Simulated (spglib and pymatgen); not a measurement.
Space group P1 (No. 1); a = 4.8576 Å, b = 7.0831 Å, c = 8.0412 Å, α = 91.12°, β = 92.64°, γ = 106.99°

```tsv
atom	site	symmetry	x	y	z
Na	1a	1	0.4378	0.9883	0.0194
P	1a	1	0.4664	0.3690	0.2397
P	1a	1	0.5333	0.6335	0.7606
P	1a	1	0.8802	0.7614	0.3051
P	1a	1	0.1197	0.2399	0.6966
Ru	1a	1	0.9991	0.4996	0.0000
Ru	1a	1	0.5002	0.0009	0.5009
O	1a	1	0.6131	0.3333	0.0799
O	1a	1	0.3843	0.6685	0.9198
O	1a	1	0.3116	0.4585	0.6505
O	1a	1	0.6888	0.5424	0.3503
O	1a	1	0.6866	0.8998	0.3056
O	1a	1	0.3112	0.1000	0.6949
O	1a	1	0.6194	0.8146	0.6572
O	1a	1	0.3810	0.1845	0.3398
O	1a	1	0.1948	0.4331	0.2024
O	1a	1	0.8045	0.5691	0.7992
O	1a	1	0.0209	0.2479	0.8762
O	1a	1	0.9836	0.7540	0.1262
O	1a	1	0.8779	0.2007	0.5602
O	1a	1	0.1216	0.8010	0.4413
```

Compute the powder pattern for neutron radiation (λ = 1.5401 Å).

Simulated powder pattern, neutron, λ = 1.5401 Å (kinematic, ideal powder, no thermal factors, coherent scattering alone; the 30 strongest lines at most, above 1 %, up to 2θ = 90°):

```
2θ (°)  d (Å)  I/Imax (%)                hkl
------  -----  ----------  -----------------
13.06   6.770          29              (010)
16.82   5.266          80           (0 -1 1)
17.41   5.089          30              (011)
22.95   3.870          71           (1 -1 1)
25.37   3.506          31           (0 -1 2)
26.25   3.391          32              (110)
27.94   3.189          44           (1 1 -1)
28.95   3.081          31              (021)
29.13   3.062          66              (111)
29.37   3.037         100           (-1 1 2)
30.27   2.950          47           (1 -1 2)
38.61   2.329          63           (-1 1 3)
40.12   2.245          39           (2 -2 0)
40.62   2.218          43           (-1 3 1)
44.72   2.024          32              (122)
45.63   1.986          40           (2 1 -1)
48.37   1.879          42           (-1 0 4)
49.80   1.829          46              (130)
60.94   1.519          37           (-2 2 4)
62.13   1.492          33     (2 -4 2)+(105)
63.04   1.473          65           (3 -1 2)
63.76   1.458          33              (140)
65.08   1.432          40              (025)
68.32   1.371          73  (1 2 -5)+(-3 0 3)
69.99   1.343          32           (0 -5 1)
71.19   1.323          50           (-3 3 3)
73.62   1.285          28           (2 -5 2)
78.19   1.221          50              (116)
85.07   1.139          28              (401)
86.42   1.125          34           (2 -5 4)
```

Structure: Materials Project mp-1220996, relaxed with DFT. (spglib and pymatgen; tolerance 0.01 Å.)
